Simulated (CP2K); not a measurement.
3-isocyanopyridine has these distinct N atoms: N2 (bonded to 2 C) and N7 (bonded to 2 C).

```xyz
12

C     3.4713    0.4417   -0.1728
N     2.2998    0.2621   -0.1154
C     0.9394    0.0310   -0.0453
C     0.0329    1.0982   -0.0106
C    -1.3243    0.7964    0.0562
C    -1.7185   -0.5449    0.0881
N    -0.8536   -1.5755    0.0574
C     0.4510   -1.2877   -0.0096
H     0.3971    2.1240   -0.0361
H    -2.0698    1.5900    0.0829
H    -2.7763   -0.8100    0.1412
H     1.1511   -2.1254   -0.0360
```

Their partial N K spectra (CP2K XAS_TDP, all-electron GAPW, PBEh(45%), aug-cc-pVDZ, TDA, GW2X-corrected core level, no relativity) are given in random order, each times the number of alike atoms.

Gaussian full width 0.5 eV, oscillator strength per eV, alike atoms added, rows of zeros left out:

| E (eV) | curve 1 | curve 2 |
| --- | --- | --- |
| 399.00 | 0.000 | 0.001 |
| 399.25 | 0.000 | 0.020 |
| 399.50 | 0.000 | 0.080 |
| 399.75 | 0.000 | 0.082 |
| 400.00 | 0.000 | 0.021 |
| 400.25 | 0.000 | 0.001 |
| 401.25 | 0.001 | 0.000 |
| 401.50 | 0.010 | 0.000 |
| 401.75 | 0.054 | 0.000 |
| 402.00 | 0.105 | 0.000 |
| 402.25 | 0.073 | 0.000 |
| 402.50 | 0.016 | 0.000 |
| 402.75 | 0.001 | 0.000 |
| 403.75 | 0.003 | 0.000 |
| 404.00 | 0.009 | 0.000 |
| 404.25 | 0.024 | 0.000 |
| 404.50 | 0.034 | 0.000 |
| 404.75 | 0.013 | 0.001 |
| 405.00 | 0.002 | 0.005 |
| 405.25 | 0.001 | 0.014 |
| 405.50 | 0.001 | 0.014 |
| 405.75 | 0.000 | 0.005 |
| 406.00 | 0.000 | 0.001 |
| 406.25 | 0.003 | 0.001 |
| 406.50 | 0.011 | 0.001 |
| 406.75 | 0.011 | 0.004 |
| 407.00 | 0.005 | 0.010 |
| 407.25 | 0.005 | 0.022 |
| 407.50 | 0.009 | 0.020 |
| 407.75 | 0.010 | 0.008 |
| 408.00 | 0.006 | 0.008 |
| 408.25 | 0.004 | 0.017 |
| 408.50 | 0.006 | 0.033 |
| 408.75 | 0.007 | 0.053 |
| 409.00 | 0.012 | 0.038 |
| 409.25 | 0.011 | 0.009 |

**Question.** Which curve belongs to which atom?

Curve 1: N2 (bonded to 2 C), leading line at 401.90 eV (f = 0.025 an atom), ionisation energy 407.06 eV, term value 5.16 eV. Curve 2: N7 (bonded to 2 C), leading line at 399.63 eV (f = 0.051 an atom), ionisation energy 406.08 eV, term value 6.45 eV. The leading line of an atom is its first one with 35 % of the strongest within 2.5 eV of its lowest line over the strength cut. A line lies at the core ionisation energy, which rises as an atom loses charge to its neighbours or to a π system, less the term value, which is large for a low π* or σ* orbital with weight on that atom.

The run (CP2K, core-level spectrum, PBEh(45%), all-electron, C6H4N2, 12 atoms, basis aug-cc-pVDZ) took 62 s on 2 threads of Arm Neoverse N1, shared host.

[Banner, clock and machine lines of the logs are left out without a mark of their own.]

[Logs are printed without paths, hosts, clocks, repeated set-up lines and the standing remarks that a program may print on its own settings, such as how far it seeks lower states.]

[Hosts, paths, dates, database ids (printed as entryN), source tags and the programs' standing remarks are cut or masked in the printed files.]
